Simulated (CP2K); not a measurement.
## A worked fit of the energy of slabs against their depth, with one run withheld: the (001) slab of LiCl (cut from a parent of space group no. 225; 4 atoms in the cell)

```
LiCl
1.0
    3.64543     0.00000     0.00000
   -3.64543     3.64543     0.00000
    0.00000     0.00000    16.57769
Cl Li
2 2
Direct
  0.00000   0.50000   0.57775
  0.00000   0.00000   0.42225
  0.00000   0.00000   0.57775
  0.00000   0.50000   0.42225
```
(The smallest cell of the table.)

Level of theory: CP2K with PBEsol, GPW, DZVP-MOLOPT-SR-GTH basis, GTH-PBE potentials (GTH_POTENTIALS).

Base settings: CUTOFF = 400 Ry; REL_CUTOFF = 50 Ry; SMEAR/METHOD = FERMI_DIRAC; ELECTRONIC_TEMPERATURE = 580.23 K; KPOINTS/SCHEME = MONKHORST-PACK 4 4 1; GAMMA_CENTERED = T; XC_FUNCTIONAL = PBE:PBESOL; Cl/BASIS_SET = DZVP-MOLOPT-SR-GTH-q7; Cl/POTENTIAL = GTH-PBE-q7; Li/BASIS_SET = DZVP-MOLOPT-SR-GTH-q3.

The starting cell has typed, rounded lattice constants, without a prior relaxation at this level. The slab is cut from that crystal, and its faces are unrelaxed. Its lattice was rescaled by up to half a per cent. Spin polarisation is off, though cut faces can carry moments; a gap of a slab can lie between surface states. Values carry the incompleteness of an atom-centred basis. The potentials were made for another functional than the one used.

Deep slabs follow E = 2Aγ + N·e, so a straight line through E against N gives the surface energy without a separate bulk run; a round N·e is taken off to keep the numbers short. The area A is 13.289 Å².

| atoms N | E − N·(-305.761 eV) (eV) |
|---|---|
| 4 | 0.3375 |
| 8 | 0.2571 |
| 12 | ? |
| 16 | 0.0899 |
| 20 | 0.0058 |

**Question.** Fit the line to the 4 rows given and predict the withheld one.

**Answer.** Means: x̄ = 12.000, ȳ = 0.17258. Σ(x − x̄)(y − ȳ) = -3.322 and Σ(x − x̄)² = 160.0, so b = -0.02077 and a = ȳ − b·x̄ = 0.42182; γ = a/2A = 0.254 J/m² (unrelaxed) and e = -305.7818 eV per atom. The largest residual of the fitted rows is 0.0014. At x = 12 the line gives 0.1726 eV. The run gave 0.1736 eV, a miss of 0.0010 eV. The rows were chosen because the form fits them, the withheld one included, so this shows the method and is no test of the form.
